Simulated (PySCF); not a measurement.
Gas-phase reaction: 5 SiH₄ + 4 C₃H₅ (allyl) ⇌ 4 (CH₃)₃SiH + Si

Method: PySCF energies (xtb for GFN2) plus ideal-gas RRHO corrections (1 bar). S°(298 K) at PBE0/def2-TZVP differs from the NASA 1993 table for C₃H₅ (allyl) (-17 J/mol/K); whether the harmonic model or the table's entry is off was not settled. † marks an energy on the PBE0/def2-TZVP geometry and frequencies; other levels use their own. MP2 and CCSD(T) freeze the core. 6-31G* has spherical d functions here. Open shells (unrestricted): C₃H₅ (allyl) (multiplicity 2), Si (multiplicity 3, electronic degeneracy 9); the rest are closed-shell singlets. GFN2 has no spin-polarisation term. Spin-orbit splitting is ignored; it lowers the true energy and changes the entropy of Si. B3LYP is the form with VWN-RPA correlation. MP2 isn't extrapolated to the basis-set limit; its ΔH°(298 K) is -1044.0 kJ in def2-SVP and -1138.5 kJ in def2-TZVPP. CCSD(T) isn't extrapolated to the basis-set limit. The harmonic model lacks anharmonicity and excited electronic states, which grow with temperature; levels with a mode under 35 cm⁻¹ are left out. Internal rotation in (CH₃)₃SiH is treated as a harmonic vibration of one conformer, which makes the entropy rough. Warning, spin contamination: C₃H₅ (allyl) (CCSD(T)/def2-SVP†, HF/6-31G*, MP2/def2-TZVPP†).

```json
[
 {"level": "B3LYP/def2-TZVP†", "ΔE electronic, kJ": "-943", "ΔH°(298 K), kJ": "-807", "ΔS°(298 K), J/K": "-560", "ΔG°(800 K), kJ": "-369"},
 {"level": "BLYP/def2-TZVP†", "ΔE electronic, kJ": "-871", "ΔH°(298 K), kJ": "-735", "ΔS°(298 K), J/K": "-560", "ΔG°(800 K), kJ": "-297"},
 {"level": "CCSD(T)/def2-SVP†", "ΔE electronic, kJ": "-1000", "ΔH°(298 K), kJ": "-865", "ΔS°(298 K), J/K": "-560", "ΔG°(800 K), kJ": "-426"},
 {"level": "GFN2-xTB", "ΔE electronic, kJ": "-517", "ΔH°(298 K), kJ": "-356", "ΔS°(298 K), J/K": "-528", "ΔG°(800 K), kJ": "65"},
 {"level": "HF/6-31G*", "ΔE electronic, kJ": "-788", "ΔH°(298 K), kJ": "-635", "ΔS°(298 K), J/K": "-568", "ΔG°(800 K), kJ": "-187"},
 {"level": "M06-2X/def2-TZVP†", "ΔE electronic, kJ": "-1138", "ΔH°(298 K), kJ": "-1002", "ΔS°(298 K), J/K": "-560", "ΔG°(800 K), kJ": "-563"},
 {"level": "MP2/def2-TZVPP†", "ΔE electronic, kJ": "-1274", "ΔH°(298 K), kJ": "-1138", "ΔS°(298 K), J/K": "-560", "ΔG°(800 K), kJ": "-700"},
 {"level": "PBE/def2-TZVP†", "ΔE electronic, kJ": "-1045", "ΔH°(298 K), kJ": "-909", "ΔS°(298 K), J/K": "-560", "ΔG°(800 K), kJ": "-470"},
 {"level": "PBE0/def2-SVP†", "ΔE electronic, kJ": "-1074", "ΔH°(298 K), kJ": "-938", "ΔS°(298 K), J/K": "-560", "ΔG°(800 K), kJ": "-500"},
 {"level": "r2SCAN/def2-TZVP†", "ΔE electronic, kJ": "-1037", "ΔH°(298 K), kJ": "-901", "ΔS°(298 K), J/K": "-560", "ΔG°(800 K), kJ": "-463"},
 {"level": "ωB97M-V/def2-TZVP†", "ΔE electronic, kJ": "-1121", "ΔH°(298 K), kJ": "-986", "ΔS°(298 K), J/K": "-560", "ΔG°(800 K), kJ": "-547"}
]
```
ΔH° is lowest at MP2/def2-TZVPP† and highest at GFN2-xTB. No reference value is set beside these.
